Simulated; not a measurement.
Space group Pm-3n (No. 223); a = b = c = 5.3220 Å, α = β = γ = 90.00°

```json
[
 {"atom": "Si", "site": "6c", "symmetry": "-4m.2", "x": "0.0000", "y": "0.5000", "z": "0.2500"},
 {"atom": "C", "site": "6d", "symmetry": "-4m.2", "x": "0.0000", "y": "0.2500", "z": "0.5000"}
]
```

Q: Generate every atomic position in the conventional cell.

A: 12 atoms, in fractional coordinates:

```tsv
atom	x	y	z
Si	0.0000	0.5000	0.2500
Si	0.0000	0.5000	0.7500
Si	0.2500	0.0000	0.5000
Si	0.5000	0.2500	0.0000
Si	0.5000	0.7500	0.0000
Si	0.7500	0.0000	0.5000
C	0.0000	0.2500	0.5000
C	0.0000	0.7500	0.5000
C	0.2500	0.5000	0.0000
C	0.5000	0.0000	0.2500
C	0.5000	0.0000	0.7500
C	0.7500	0.5000	0.0000
```

The structure was relaxed: r2SCAN, not spin-polarised, no dispersion term. This is a model phase: the elements were set into a structure type, and it need not exist. Analysis: spglib and pymatgen, 0.01 Å.
